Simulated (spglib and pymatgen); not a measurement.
**Li4CoTeO6: one structure**

Space group C2 (No. 5); a = 5.263 Å, b = 9.030 Å, c = 5.228 Å, α = 90.00°, β = 110.63°, γ = 90.00°

```csv
atom,site,symmetry,x,y,z
Li,2b,2,0.5000,0.3287,0.5000
Li,2b,2,0.5000,0.6698,0.5000
Li,2b,2,0.5000,0.0016,0.5000
Li,2a,2,0.0000,0.6661,0.0000
Co,2a,2,0.0000,0.3343,0.0000
Te,2a,2,0.0000,0.0002,0.0000
O,4c,1,0.2360,0.8475,0.2338
O,4c,1,0.2247,0.1556,0.2358
O,4c,1,0.2712,0.4965,0.2241
```

Q: Which lines does a powder of this crystal give with Cu Kα1 radiation (λ = 1.54056 Å)?

A: Simulated powder pattern, Cu Kα1, λ = 1.54056 Å (kinematic, ideal powder, no thermal factors, no anomalous dispersion; the 30 strongest lines at most, above 1 %, up to 2θ = 90°):

| 2θ (°) | d (Å) | I/Imax (%) | hkl |
|---|---|---|---|
| 18.12 | 4.892 | 100 | (001) |
| 19.65 | 4.515 | 29 | (020) |
| 20.52 | 4.324 | 52 | (110) |
| 22.83 | 3.892 | 38 | (-1 1 1) |
| 26.85 | 3.318 | 25 | (021) |
| 31.54 | 2.834 | 14 | (111) |
| 34.49 | 2.598 | 16 | (-2 0 1) |
| 34.90 | 2.568 | 32 | (130) |
| 36.14 | 2.484 | 8.0 | (-1 1 2) |
| 36.37 | 2.468 | 12 | (-1 3 1) |
| 36.45 | 2.463 | 5.8 | (200) |
| 36.71 | 2.446 | 5.7 | (002) |
| 40.01 | 2.252 | 5.5 | (-2 2 1) |
| 41.74 | 2.162 | 5.7 | (220) |
| 41.85 | 2.157 | 28 | (-2 0 2) |
| 41.97 | 2.151 | 5.8 | (022) |
| 42.62 | 2.119 | 54 | (131) |
| 44.15 | 2.050 | 5.6 | (041) |
| 46.28 | 1.960 | 12 | (-1 3 2) |
| 46.64 | 1.946 | 5.4 | (-2 2 2) |
| 46.73 | 1.942 | 5.8 | (201) |
| 56.47 | 1.628 | 10 | (132) |
| 61.10 | 1.516 | 16 | (-3 3 1) |
| 61.45 | 1.508 | 16 | (-1 3 3) |
| 61.57 | 1.505 | 7.8 | (060) |
| 62.14 | 1.492 | 7.6 | (202) |
| 63.98 | 1.454 | 5.9 | (-3 3 2) |
| 64.61 | 1.441 | 5.7 | (330) |
| 64.76 | 1.438 | 5.7 | (061) |
| 77.24 | 1.234 | 7.2 | (-2 6 2) |

Coordinates from mp-1222462 of the Materials Project (computed, not measured). Analysis: spglib and pymatgen, 0.01 Å.
